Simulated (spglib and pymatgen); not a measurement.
The cell below is in an arbitrary setting: basis, origin, orientation and order of atoms are not standard.

```xyz
5
Lattice="-1.5506 3.2413 1.7468 -0.8885 0.8281 6.8125 4.4641 -3.3202 0.9858" Properties=species:S:1:pos:R:3 pbc="T T T"
Ga     2.4435    -1.0139     5.0317
Mn    -0.1196     1.8528     2.0059
Mn     0.2115     0.6461     4.5388
Mn     2.1125     0.1927     2.4988
N      2.8878    -1.4280     1.6254
```

**Question.** Find the space group, the conventional cell and the occupied Wyckoff positions.

**Answer.** Cubic, point group m-3m, Pearson symbol cP5, anti-perovskite structure; the primitive cell holds 5 atoms. Sites, in one of the equivalent choices of origin:

Space group Pm-3m (No. 221); a = b = c = 3.995 Å, α = β = γ = 90.00°

```tsv
atom	site	symmetry	x	y	z
Mn	3c	4/mm.m	0.0000	0.5000	0.5000
Ga	1a	m-3m	0.0000	0.0000	0.0000
N	1b	m-3m	0.5000	0.5000	0.5000
```

The structure is the DFT-relaxed one (GGA, GGA+U or r2SCAN) of Materials Project entry mp-627439. Analysis: spglib and pymatgen, 0.01 Å.
